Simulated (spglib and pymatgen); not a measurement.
K2H4Pt in I4/mmm

Space group I4/mmm (No. 139); a = 5.749 Å, b = 5.749 Å, c = 7.722 Å, α = 90.00°, β = 90.00°, γ = 90.00°

```csv
atom,site,symmetry,x,y,z
K,4d,-4m2,0.0000,0.5000,0.2500
H,8h,m.2m,0.2028,0.2028,0.0000
Pt,2a,4/mmm,0.0000,0.0000,0.0000
```

Problem. Generate every atomic position in the conventional cell.

Solution. 14 atoms, in fractional coordinates:

| atom | x | y | z |
|---|---|---|---|
| K | 0.0000 | 0.5000 | 0.2500 |
| K | 0.0000 | 0.5000 | 0.7500 |
| K | 0.5000 | 0.0000 | 0.2500 |
| K | 0.5000 | 0.0000 | 0.7500 |
| H | 0.2028 | 0.2028 | 0.0000 |
| H | 0.2028 | 0.7972 | 0.0000 |
| H | 0.2972 | 0.2972 | 0.5000 |
| H | 0.2972 | 0.7028 | 0.5000 |
| H | 0.7028 | 0.2972 | 0.5000 |
| H | 0.7028 | 0.7028 | 0.5000 |
| H | 0.7972 | 0.2028 | 0.0000 |
| H | 0.7972 | 0.7972 | 0.0000 |
| Pt | 0.0000 | 0.0000 | 0.0000 |
| Pt | 0.5000 | 0.5000 | 0.5000 |

The structure is the DFT-relaxed one (GGA, GGA+U or r2SCAN) of Materials Project entry mp-1223664. Analysis: spglib and pymatgen, 0.01 Å.
